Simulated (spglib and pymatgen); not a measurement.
Zr2NiS4 in Cm

Space group Cm (No. 8); a = 13.231 Å, b = 3.687 Å, c = 6.314 Å, α = γ = 90.00°, β = 118.44°

| atom | site | symmetry | x | y | z |
|---|---|---|---|---|---|
| Zr | 2a | m | 0.0012 | 0.5000 | 0.5063 |
| Zr | 2a | m | 0.4966 | 0.5000 | 0.9901 |
| Ni | 2a | m | 0.3242 | 0.0000 | 0.6563 |
| S | 2a | m | 0.1262 | 0.5000 | 0.9595 |
| S | 2a | m | 0.1272 | 0.0000 | 0.4628 |
| S | 2a | m | 0.3736 | 0.0000 | 0.0446 |
| S | 2a | m | 0.3686 | 0.5000 | 0.5312 |

List all atoms of the conventional cell.

14 atoms, in fractional coordinates:

```csv
atom,x,y,z
Zr,0.0012,0.5000,0.5063
Zr,0.5012,0.0000,0.5063
Zr,0.4966,0.5000,0.9901
Zr,0.9966,0.0000,0.9901
Ni,0.3242,0.0000,0.6563
Ni,0.8242,0.5000,0.6563
S,0.1262,0.5000,0.9595
S,0.6262,0.0000,0.9595
S,0.1272,0.0000,0.4628
S,0.6272,0.5000,0.4628
S,0.3736,0.0000,0.0446
S,0.8736,0.5000,0.0446
S,0.3686,0.5000,0.5312
S,0.8686,0.0000,0.5312
```

Coordinates from mp-1215577 of the Materials Project (computed, not measured). Analysis: spglib and pymatgen, 0.01 Å.
